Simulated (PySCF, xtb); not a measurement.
BeF, SMILES [Be+][F], charge +1.

GFN2-xTB in xtb 6.7.1 at its own geometry gives an orbital gap of 4.43 eV.

Geometry: PBE0-D3(BJ)/def2-TZVPD. The multiplicity is an assumed one; other spin states were not compared.

**Question.** What does PBE/def2-TZVPD in PySCF give? (The exact figures need the calculation; the answer reports its results.)

**Answer.** gap 5.40 eV (levels -17.46 and -12.06 eV).
